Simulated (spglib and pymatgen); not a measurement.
# SmCoC2 in Amm2

```cif
data_C4Co2Sm2
_chemical_formula_sum 'Sm2 Co2 C4'
_space_group_name_H-M_alt 'Amm2'
_space_group_IT_number 38
_space_group_name_Hall 'A 2 -2'
_cell_length_a 3.71571
_cell_length_b 4.49446
_cell_length_c 6.02480
_cell_angle_alpha 90.000
_cell_angle_beta 90.000
_cell_angle_gamma 90.000
loop_
_atom_site_label
_atom_site_type_symbol
_atom_site_symmetry_multiplicity
_atom_site_Wyckoff_symbol
_atom_site_fract_x
_atom_site_fract_y
_atom_site_fract_z
_atom_site_occupancy
Sm1 Sm 2 a 0.00000 0.00000 0.00334 1
Co1 Co 2 b 0.50000 0.50000 0.88873 1
C1 C 4 e 0.50000 0.34700 0.19646 1
```

### Question
Describe the stacking of atomic layers parallel to (010) and the surface mesh of an ideal cut.

### Answer
Surface mesh 3.716 Å × 6.025 Å, angle 90.0°, area 22.39 Å². The stacking repeats (up to a lateral shift) every 2.247 Å. Layers (atoms within 0.1 Å grouped), per mesh:

```csv
layer,height (Å),atoms,gap to next (Å)
1,0.00,C,0.69
2,0.69,Co Sm,0.69
3,1.38,C,0.87
```

Structure: Materials Project mp-999190, relaxed with DFT. By spglib and pymatgen, symprec 0.01 Å.
